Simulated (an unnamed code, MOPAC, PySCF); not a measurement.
Isomers of C3H6OSi: 1 is C1C=CO[SiH2]1, 2 is CC#C[SiH2]O; one conformer of each (the lowest of an xTB search), B3LYP-D3(BJ)/def2-TZVP minima.
Isomer 1 (charge 0, multiplicity 1):
| atom | x (Å) | y (Å) | z (Å) |
|---|---|---|---|
| C | 1.0461 | -0.6604 | -0.0766 |
| C | 1.3132 | 0.6188 | -0.3351 |
| O | 0.2886 | 1.5394 | -0.3051 |
| Si | -1.1518 | 0.7467 | 0.0810 |
| C | -0.4031 | -0.9834 | 0.2338 |
| H | 1.8185 | -1.4165 | -0.0887 |
| H | 2.2793 | 1.0401 | -0.5757 |
| H | -1.7143 | 1.3093 | 1.3282 |
| H | -2.1296 | 0.9226 | -1.0151 |
| H | -0.5221 | -1.4174 | 1.2299 |
| H | -0.8248 | -1.6992 | -0.4765 |
Isomer 2 (charge 0, multiplicity 1):
```xyz
11

C      2.417     0.318    -0.330
C      1.025     0.010    -0.054
C     -0.132    -0.250     0.180
Si    -1.877    -0.641     0.516
O     -2.714     0.689     1.019
H      3.078    -0.270     0.310
H      2.624     1.375    -0.146
H      2.668     0.100    -1.370
H     -1.985    -1.615     1.618
H     -2.460    -1.206    -0.723
H     -2.643     1.490     0.495
```

No zero-point or thermal terms.

Frozen-core correlation. The state that PM7 reach isn't checked; PM7 holds dispersion and hydrogen-bond terms.

Run with the unnamed code with Gaussian orbitals; MOPAC for PM7 (differences of heats of formation); PySCF for the dispersion terms.

```
level                    electronic energy of isomer 2 less that of isomer 1 (kJ/mol)
-----------------------  ------------------------------------------------------------
PM7                                                                              43.2
HF/cc-pV(D+d)Z                                                                   24.6
B3LYP-D4/def2-TZVPP                                                              32.1
PBE0-D4/def2-TZVPP                                                               55.1
BHLYP-D3(BJ)/def2-TZVPP                                                          35.3
CAM-B3LYP-D4/def2-TZVPP                                                          37.9
SCS-MP2/cc-pV(D+d)Z                                                              29.2
CCSD/cc-pV(D+d)Z                                                                  ___
CCSD(T)/cc-pV(D+d)Z                                                               ___
```

Q: Complete the blanks.

A: 
- CCSD/cc-pV(D+d)Z, electronic energy of isomer 2 less that of isomer 1 (kJ/mol): 40.3
- CCSD(T)/cc-pV(D+d)Z, electronic energy of isomer 2 less that of isomer 1 (kJ/mol): 42.2
